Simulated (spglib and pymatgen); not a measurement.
Space group Pm-3m (No. 221); a = b = c = 5.0693 Å, α = β = γ = 90.00°

| atom | site | symmetry | x | y | z |
|---|---|---|---|---|---|
| Mn | 1b | m-3m | 0.5000 | 0.5000 | 0.5000 |
| Tl | 1a | m-3m | 0.0000 | 0.0000 | 0.0000 |
| Cl | 3c | 4/mm.m | 0.0000 | 0.5000 | 0.5000 |

Task: Generate every atomic position in the conventional cell.

Result: 5 atoms, in fractional coordinates:

| atom | x | y | z |
|---|---|---|---|
| Mn | 0.5000 | 0.5000 | 0.5000 |
| Tl | 0.0000 | 0.0000 | 0.0000 |
| Cl | 0.0000 | 0.5000 | 0.5000 |
| Cl | 0.5000 | 0.0000 | 0.5000 |
| Cl | 0.5000 | 0.5000 | 0.0000 |

The structure is the DFT-relaxed one (GGA, GGA+U or r2SCAN) of Materials Project entry mp-570290. Analysis: spglib and pymatgen, 0.01 Å.
